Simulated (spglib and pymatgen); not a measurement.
Simulated powder pattern, Cu Kα1, λ = 1.54056 Å (kinematic, ideal powder, no thermal factors, no anomalous dispersion; the 14 strongest lines at most, above 1 %, up to 2θ = 90°):

| 2θ (°) | I/Imax (%) |
|---|---|
| 19.05 | 100 |
| 19.08 | 88 |
| 36.91 | 28 |
| 36.97 | 30 |
| 37.05 | 15 |
| 37.07 | 14 |
| 38.65 | 13 |
| 38.73 | 13 |
| 44.91 | 64 |
| 45.11 | 32 |
| 49.27 | 9.8 |
| 59.47 | 12 |
| 59.54 | 10 |
| 65.54 | 38 |

### Question
To which candidate does the pattern belong?
A) LiMnNiO4, Imma (No. 74), a = 5.7392 Å, b = 5.7528 Å, c = 8.4705 Å, α = β = γ = 90.00°
B) LiCoNiO4, Imma (No. 74), a = 5.6961 Å, b = 5.7122 Å, c = 8.0333 Å, α = β = γ = 90.00°
C) LiLa4NiO8, Cmmm (No. 65), a = 5.3491 Å, b = 12.8675 Å, c = 5.3544 Å, α = β = γ = 90.00°
D) Li4CoTeO6, C2 (No. 5), a = 5.2632 Å, b = 9.0298 Å, c = 5.2275 Å, α = γ = 90.00°, β = 110.63°

### Answer
B, LiCoNiO4, Imma (No. 74), a = 5.6961 Å, b = 5.7122 Å, c = 8.0333 Å, α = β = γ = 90.00°

Other candidates: LiLa4NiO8, DFT-relaxed, Materials Project mp-19445; Li4CoTeO6, DFT-relaxed, Materials Project mp-1222462; LiMnNiO4, DFT-relaxed, Materials Project mp-756366.

Structure: Materials Project mp-754509, relaxed with DFT. Worked out with spglib and pymatgen to 0.01 Å.
